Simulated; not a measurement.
An input for the program (Si3N4 (Fd-3m)):

```yaml
crystal:
  lattice:
    - [0.0, 3.893718, 3.893718]
    - [3.893718, 0.0, 3.893718]
    - [3.893718, 3.893718, 0.0]
  atoms:
    - { symbol: Si, position: [0.125, 0.125, 0.625] }
    - { symbol: Si, position: [0.125, 0.625, 0.125] }
    - { symbol: Si, position: [0.625, 0.125, 0.125] }
    - { symbol: Si, position: [0.125, 0.125, 0.125] }
    - { symbol: Si, position: [0.75, 0.75, 0.75] }
    - { symbol: Si, position: [0.5, 0.5, 0.5] }
    - { symbol: "N", position: [0.367563, 0.367563, 0.367563] }
    - { symbol: "N", position: [0.352689, 0.882437, 0.882437] }
    - { symbol: "N", position: [0.882437, 0.882437, 0.352689] }
    - { symbol: "N", position: [0.882437, 0.352689, 0.882437] }
    - { symbol: "N", position: [0.367563, 0.367563, 0.897311] }
    - { symbol: "N", position: [0.367563, 0.897311, 0.367563] }
    - { symbol: "N", position: [0.882437, 0.882437, 0.882437] }
    - { symbol: "N", position: [0.897311, 0.367563, 0.367563] }
kpoints:
  mp_grid: { grid: [10, 10, 10] }
hamiltonian:
  xc: pbe
  pseudopotentials: { kind: paw, paw: { folder: soft_1 } }
scf:
  occupations: { method: fixed }
gw:
  n_empty_bands: 80
  ecut_chi: 110
  qp_bands: [v1, c1]
  qp_kpoints: []
  bse:
    transition_bands: [v4, c3]
    qp_source: scissors
    spin: singlet
    broadening: 0.05
    e_max: 7
    de: 0.05
    n_excitons: 8
    scissors: 1.331
```

```sh
dft run input.yaml --threads 24 --pin off --max-ram 110592MiB --backend cuda --events-out ev --progress --plain --runs-dir out --devices 1 --max-vram 157GiB
```

Question: Estimate wall time and host memory on 1 × NVIDIA GB200 with 24 threads of Arm Neoverse V2, shared host.

It took 29 s; on shared hardware allow 15 s to 59 s. Peak host memory was 4.5 GiB. The sizes that set the cost: 2277 plane waves a state, 47 irreducible k points, 112 bands summed, 331 plane waves in the screening, 12162 rows in the electron-hole matrix and 8 SCF cycles.

The kernel grows as the square of the matrix size, and full diagonalisation as its cube.

[Paths, hosts, dates, memory and timing lines, banners, echoed tables and standing remarks are left out of the program output.]

[Logs are printed without paths, hosts, clocks, repeated set-up lines and the standing remarks that a program may print on its own settings, such as how far it seeks lower states.]

[Runs of the session that timed out or met a known fault of the program may be left out.]

[Cells called generated may have been cut or substituted from an entry of the Crystallography Open Database or the Materials Project.]

[Hosts, paths, dates, database ids (printed as entryN), source tags and the programs' standing remarks are cut or masked in the printed files.]
